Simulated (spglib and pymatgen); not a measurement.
**Gd2SeO2 in P-3m1**

```cif
data_Gd2O2Se
_chemical_formula_sum 'Gd2 Se1 O2'
_space_group_name_H-M_alt 'P-3m1'
_space_group_IT_number 164
_space_group_name_Hall '-P 3 2"'
_cell_length_a 3.89285
_cell_length_b 3.89285
_cell_length_c 6.87893
_cell_angle_alpha 90.000
_cell_angle_beta 90.000
_cell_angle_gamma 120.000
loop_
_atom_site_label
_atom_site_type_symbol
_atom_site_symmetry_multiplicity
_atom_site_Wyckoff_symbol
_atom_site_fract_x
_atom_site_fract_y
_atom_site_fract_z
_atom_site_occupancy
Gd1 Gd 2 d 0.33333 0.66667 0.28946 1
Se1 Se 1 a 0.00000 0.00000 0.00000 1
O1 O 2 d 0.66667 0.33333 0.37470 1
```

Problem. Decompose the zone-centre vibrations into irreducible representations and say which are IR or Raman active.

Solution. Point group -3m, 5 atoms in the primitive cell, 15 modes. Γ = 2A1g + 2Eg + 3A2u + 3Eu. Acoustic: A2u + Eu. IR active: 2A2u + 2Eu. Raman active: 2A1g + 2Eg. Silent: none. (Labels as in phonopy's character tables, standard setting.)

Structure: Materials Project mp-13973, relaxed with DFT. Worked out with spglib and pymatgen to 0.01 Å.
